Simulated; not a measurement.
# Is the response still linear at 0.5 V/Å? 1T-ZnBrI under H-SiSi-F chair, AC

The dipole of a slab grows in proportion to a weak field along its normal. Does the weak-field slope carry to a strong field?

**Method.** Plane waves with PAW datasets (the program's set soft_2), PBEsol-D3(BJ); atoms held at their relaxed places, 18 Å of vacuum, dipole correction, cell area 12.87 Å², 18×18 k-points, smearing 0.02585 eV. Without field the slab has a gap of 0.93 eV.

| run | field (V/Å) | dipole (e·Å) |
| --- | --- | --- |
| run 1 | −0.10 | 0.05665 |
| run 2 | 0.00 | 0.11780 |
| run 3 | 0.10 | 0.17877 |
| run 4 | 0.50 | ? |

**Question.** What value belongs in the row marked “?”, and how far can the other rows tell?

A least-squares line through the 3 rows shown has slope 0.610600 and intercept 0.117740; no row lies more than 0.00006 e·Å off it. A perfect conductor with that slope would be 180.95 × 0.61060 / 12.87 = 8.58 Å thick. At 0.50 it gives 0.610600 × 0.50 + 0.117740 = 0.42304 e·Å, beyond the rows fitted. Rounding and scatter of the rows alone allow about ±0.00030 e·Å there.

The run itself gives 0.42168 e·Å: a miss of −0.00136 e·Å. That is under 1 % of the induced dipole, so the response is still linear.

Caveats: Ions are held, so this is the electronic response. Of the series that stay linear within 1 %, this collection keeps about one in seven, and it keeps all that bend. Spin-orbit coupling is left out, which changes the bands of elements this heavy.

Wall times in the study that this comes from, which may hold more runs than are used here (ZnSi2HIBrF, 7 atoms, cutoff 420 eV), all on 4 threads of Arm Neoverse V1, shared host:

| run | level | k-mesh | runs | wall time |
| --- | --- | --- | --- | --- |
| cell relaxation | PBEsol-D3(BJ) | 12×12×1 | 1 | 3 min |
| SCF, bands and DOS | PBEsol-D3(BJ) | 18×18×1 | 2 | 48 to 50 s each |
| SCF and bands | PBEsol-D3(BJ) | 18×18×1 | 3 | 28 s each |
| relaxation of atoms | PBEsol-D3(BJ) | 12×12×1 | 2 | 24 to 28 s each |
| SCF and bands | PBE, spin-orbit | 12×12×1 | 2 | 96 s to 2.1 min each |
